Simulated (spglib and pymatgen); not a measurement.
```
CELL_PARAMETERS angstrom
     -1.95223     1.95223     5.17988
      1.95223    -1.95223     5.17988
      1.95223     1.95223    -5.17988
ATOMIC_POSITIONS crystal
  La 0.00000 0.00000 0.00000
  B  0.35503 0.35503 0.00000
  B  0.64497 0.64497 0.00000
  Rh 0.25000 0.75000 0.50000
  Rh 0.75000 0.25000 0.50000
  C  0.50000 0.50000 0.00000
```

Problem. Compute the reciprocal basis b1, b2, b3 (a_i·b_j = 2π δ_ij).

Solution. rows in 1/Å:
```
0.0000  1.6092  0.6065
1.6092  0.0000  0.6065
1.6092  1.6092  0.0000
```

Zone volume 3.141 Å⁻³.

Problem. How many irreducible k-points remain of a Γ-centred 12×12×12 mesh, with time reversal?

Solution. 163 of 1728.

Coordinates from mp-6794 of the Materials Project (computed, not measured). By spglib and pymatgen, symprec 0.01 Å.
